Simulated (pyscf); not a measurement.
`[NH2][SiH]([NH2])[NH2]` + `[H][H]` → `[NH2][SiH2][NH2]` + `[NH3]` (four-centre exchange; singlet surface; N–Si, H–H broken, H–Si, H–N formed). Optimised with ωB97X-D3(BJ)/def2-SVP in PySCF. Energies in eV from the separated reactants.

```
level                   barrier  reaction energy
----------------------  -------  ---------------
ωB97X-D3(BJ)/def2-TZVP        …                …
PBE/def2-TZVP              1.56            +0.46
r²SCAN/def2-TZVP           1.71            +0.56
PBE0-D3(BJ)/def2-TZVP      1.63            +0.49
M06-2X/def2-TZVP              …            +0.64
ωB97M-D3(BJ)/def2-TZVP     1.78            +0.53
```

**Question.** Fill in the missing entries.

**Answer.** 
- ωB97X-D3(BJ)/def2-TZVP, barrier: 1.81
- ωB97X-D3(BJ)/def2-TZVP, reaction energy: +0.55
- M06-2X/def2-TZVP, barrier: 1.93

The functionals in the table span 0.36 eV in this barrier, from PBE to M06-2X. On the product side the descent ends in an adduct with a N–Si contact, 0.33 eV over the separated species and 0.93 eV under the saddle at ωB97X-D3(BJ)/def2-TZVP. What is counted as broken (N–Si) persists as a longer contact in the product adduct; parting that adduct is a step of its own. At the saddle there is also a short H–Si contact that neither side keeps. This is the saddle that the search found; another between the same sides may lie lower.
